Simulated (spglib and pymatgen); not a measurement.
Here is the system:

```
Y3Si3Rh
1.0
    5.29184    -2.11257     0.00000
    5.29184     2.11257     0.00000
   -4.83646     0.00000    12.67367
Y Si Rh
6 6 2
Cartesian
  3.82853   0.00000   1.00122
  1.91869   0.00000  11.67245
  2.03656   0.00000   7.91015
  3.71066   0.00000   4.76353
  6.76405   0.00000   2.88567
 -1.01683   0.00000   9.78800
 -0.64073   0.00000   3.00328
  6.38794   0.00000   9.67039
 -1.23373   0.00000   6.88991
  6.98095   0.00000   5.78376
  4.91393   0.00000  11.71529
  0.83329   0.00000   0.95838
  0.60301   0.00000   5.27402
  5.14421   0.00000   7.39965
```

Question: Reduce this cell to its standard setting and name the space group.

Answer: Monoclinic, point group 2/m, Pearson symbol mS28; the primitive cell holds 14 atoms. Sites, in one of the equivalent choices of origin:

Space group C2/m (No. 12); a = 10.584 Å, b = 4.225 Å, c = 13.565 Å, α = γ = 90.00°, β = 110.89°

```csv
atom,site,symmetry,x,y,z
Y,4i,m,0.3978,0.0000,0.0790
Y,4i,m,0.0224,0.5000,0.3759
Y,4i,m,0.2431,0.5000,0.2277
Si,4i,m,0.0477,0.0000,0.2370
Si,4i,m,0.1319,0.0000,0.5436
Si,4i,m,0.1133,0.0000,0.0756
Rh,4i,m,0.2471,0.0000,0.4161
```

Coordinates from mp-16225 of the Materials Project (computed, not measured). Worked out with spglib and pymatgen to 0.01 Å.
